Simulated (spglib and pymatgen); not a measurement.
An unreduced description of a crystal follows.

```
CELL_PARAMETERS angstrom
      0.00000     0.00000     3.81682
     -3.81682    -3.81682     3.81682
      3.81682     0.00000     3.81682
ATOMIC_POSITIONS crystal
  Ir 0.33057 0.22340 0.13167
  Ir 0.83057 0.72340 0.13167
  Ir 0.83057 0.72340 0.63167
  V  0.33057 0.22340 0.63167
```

**Question.** Find the space group, the conventional cell and the occupied Wyckoff positions.

**Answer.** Cubic, point group m-3m, Pearson symbol cP4, Cu3Au type structure; the primitive cell holds 4 atoms. Sites, in one of the equivalent choices of origin:

Space group Pm-3m (No. 221); a = 3.8168 Å, b = 3.8168 Å, c = 3.8168 Å, α = 90.00°, β = 90.00°, γ = 90.00°

| atom | site | symmetry | x | y | z |
|---|---|---|---|---|---|
| V | 1a | m-3m | 0.0000 | 0.0000 | 0.0000 |
| Ir | 3c | 4/mm.m | 0.0000 | 0.5000 | 0.5000 |

Structure: Materials Project mp-1082, relaxed with DFT. Analysis: spglib and pymatgen, 0.01 Å.
